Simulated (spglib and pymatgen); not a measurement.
# ErGePd structure problem

Space group Imm2 (No. 44); a = 4.3871 Å, b = 20.8664 Å, c = 7.6043 Å, α = 90.00°, β = 90.00°, γ = 90.00°

| atom | site | symmetry | x | y | z |
|---|---|---|---|---|---|
| Er | 2a | mm2 | 0.0000 | 0.0000 | 0.4650 |
| Er | 4d | m.. | 0.0000 | 0.3333 | 0.4649 |
| Er | 2b | mm2 | 0.5000 | 0.0000 | 0.0482 |
| Er | 4d | m.. | 0.0000 | 0.1670 | 0.5415 |
| Ge | 4d | m.. | 0.0000 | 0.0656 | 0.8466 |
| Ge | 4d | m.. | 0.0000 | 0.2356 | 0.1629 |
| Ge | 4d | m.. | 0.5000 | 0.0932 | 0.3458 |
| Pd | 4d | m.. | 0.0000 | 0.1045 | 0.1735 |
| Pd | 4d | m.. | 0.5000 | 0.2332 | 0.3336 |
| Pd | 4d | m.. | 0.0000 | 0.4283 | 0.1779 |

Q: List the strongest reflections for Cu Kα radiation (λ = 1.54184 Å).

A: Simulated powder pattern, Cu Kα, λ = 1.54184 Å (kinematic, ideal powder, no thermal factors, no anomalous dispersion; the 30 strongest lines at most, above 1 %, up to 2θ = 90°):

```
2θ (°)  I/Imax (%)                hkl
------  ----------  -----------------
23.40          3.6              (002)
23.41           11              (101)
33.75           30              (132)
34.97           43              (062)
34.97          100              (161)
37.77          9.0              (033)
40.68           15              (091)
41.13           52              (103)
41.15           34              (200)
52.64          7.6           (0 12 0)
53.57          3.5              (093)
54.21          4.7              (134)
55.05          6.8              (064)
55.08           23              (262)
57.08          5.5              (233)
58.36          6.7           (1 12 1)
59.25          9.4              (291)
62.51          6.7              (035)
67.16           17              (194)
68.89          8.8           (1 12 3)
68.91          6.7           (2 12 0)
70.28          3.5              (332)
70.99          6.3              (264)
71.01           13              (361)
74.98          8.6              (303)
76.01          9.1           (1 15 2)
77.61          7.2              (235)
80.00          4.5              (136)
88.10          4.1  (1 18 1)+(0 18 2)
89.32          3.8              (400)
```

The structure is the DFT-relaxed one (GGA, GGA+U or r2SCAN) of Materials Project entry mp-1106394. Analysis: spglib and pymatgen, 0.01 Å.
